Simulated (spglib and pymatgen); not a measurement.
Space group R3m, hexagonal axes (No. 160); a = 3.600 Å, b = 3.600 Å, c = 22.166 Å, α = 90.00°, β = 90.00°, γ = 120.00°

```
atom  site  symmetry       x       y       z
----  ----  --------  ------  ------  ------
Cr      3a        3m  0.0000  0.0000  0.9998
Tl      3a        3m  0.0000  0.0000  0.1663
S       3a        3m  0.0000  0.0000  0.6093
S       3a        3m  0.0000  0.0000  0.3912
```

Decompose the zone-centre vibrations into irreducible representations and say which are IR or Raman active.

Point group 3m, 4 atoms in the primitive cell, 12 modes. Γ = 4A1 + 4E. Acoustic: A1 + E. IR active: 3A1 + 3E. Raman active: 3A1 + 3E. Silent: none. (Labels as in phonopy's character tables, standard setting.)

Structure: Materials Project mp-9630, relaxed with DFT. Worked out with spglib and pymatgen to 0.01 Å.
